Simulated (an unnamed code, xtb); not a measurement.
System: sum formula ZrOBr (charge 0, doublet). The spin state was set by rule; other spins were not relaxed. 
Coordinates optimised at B3LYP-D3(BJ)/def2-TZVP (unnamed code):
```
Zr
O 1 1.7341
Br 1 2.5281 2 110.16
```
Charge 0, spin multiplicity 2.

Harmonic wavenumbers from GFN2-xTB (xtb, at its own minimum), cm⁻¹: 124, 288, 826.

Task: Give the harmonic wavenumbers at B3LYP-D3(BJ)/def2-TZVP (unnamed code, finite differences of forces, unscaled).

Result: 154, 277, 967 cm⁻¹. Zero-point energy 2.0 kcal/mol.

Task: From these and the geometry, give the ideal-gas thermochemistry at 298.15 K and 1 atm (rigid rotor, harmonic oscillator).

Result: Point group Cs, rotational symmetry number 1. Rotational constants 15.55, 1.556, 1.415 GHz. S(trans) 41.59, S(rot) 26.64, S(vib) 4.28, S(elec, spin only) 1.38, S 73.9 cal/(mol K). H(298) - H(0) 3.08 kcal/mol; G - E(el) -17.0 kcal/mol.
